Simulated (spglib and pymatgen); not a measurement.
# Pr$_{5}$As$_{2}$ClO$_{10}$ in C2/m

```cif
data_As4Cl2O20Pr10
_chemical_formula_sum 'Pr10 As4 Cl2 O20'
_space_group_name_H-M_alt 'C2/m'
_space_group_IT_number 12
_space_group_name_Hall '-C 2y'
_cell_length_a 12.63538
_cell_length_b 5.78296
_cell_length_c 9.21679
_cell_angle_alpha 90.000
_cell_angle_beta 116.527
_cell_angle_gamma 90.000
loop_
_atom_site_label
_atom_site_type_symbol
_atom_site_symmetry_multiplicity
_atom_site_Wyckoff_symbol
_atom_site_fract_x
_atom_site_fract_y
_atom_site_fract_z
_atom_site_occupancy
Pr1 Pr 2 a 0.00000 0.00000 0.00000 1
Pr2 Pr 4 i 0.24780 0.50000 0.12920 1
Pr3 Pr 4 i 0.49980 0.00000 0.29200 1
As1 As 4 i 0.21540 0.00000 0.39060 1
Cl1 Cl 2 c 0.50000 0.50000 0.50000 1
O1 O 8 j 0.37950 0.24630 0.08380 1
O2 O 4 i 0.35900 0.00000 0.39670 1
O3 O 8 j 0.14160 0.23460 0.24650 1
```

### Question
Decompose the zone-centre vibrations into irreducible representations and say which are IR or Raman active.

### Answer
Point group 2/m, 18 atoms in the primitive cell, 54 modes. Γ = 14Ag + 10Bg + 12Au + 18Bu. Acoustic: Au + 2Bu. IR active: 11Au + 16Bu. Raman active: 14Ag + 10Bg. Silent: none. (Labels as in phonopy's character tables, standard setting.)

Structure: Materials Project mp-1105528, relaxed with DFT. Worked out with spglib and pymatgen to 0.01 Å.
